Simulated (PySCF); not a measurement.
Gas-phase reaction: Sb₄ + 4 C₄H₁₀ (n-butane) = 4 Sb(CH₃)₃ + 2 C₂H₂ (acetylene)

Method: PySCF energies (xtb for GFN2) plus ideal-gas RRHO corrections (1 bar). S°(298 K) at PBE0/def2-TZVP differs from the NASA 1993 table for C₄H₁₀ (n-butane) (-9 J/mol/K); whether the harmonic model or the table's entry is off was not settled. † marks an energy on the PBE0/def2-TZVP geometry and frequencies; other levels use their own. MP2 freezes the core. All species are closed-shell singlets. B3LYP is the form with VWN-RPA correlation. Sb: scalar-relativistic def2 core potential, no spin-orbit coupling. MP2 isn't extrapolated to the basis-set limit; its ΔH°(298 K) is 1061.1 kJ in def2-SVP and 898.7 kJ in def2-TZVPP. The harmonic model lacks anharmonicity and excited electronic states, which grow with temperature; levels with a mode under 35 cm⁻¹ are left out. Internal rotation in C₄H₁₀ (n-butane) is treated as a harmonic vibration of one conformer, which makes the entropy rough. Soft modes under 120 cm⁻¹ make the harmonic entropy rough for Sb(CH₃)₃.

```csv
level,"ΔE electronic, kJ","ΔH°(298 K), kJ","ΔS°(298 K), J/K","ΔG°(1800 K), kJ"
B3LYP/def2-TZVP†,914,826,271,204
BLYP/def2-TZVP†,851,762,271,140
GFN2-xTB,1187,1094,289,433
MP2/def2-TZVPP†,987,899,271,277
PBE/def2-TZVP†,979,890,271,268
r2SCAN/def2-TZVP†,969,880,271,258
LDA/def2-TZVP†,1115,1026,271,404
ωB97M-V/def2-TZVP†,912,823,271,201
```
ΔH° is lowest at BLYP/def2-TZVP† and highest at GFN2-xTB. No reference value is set beside these.
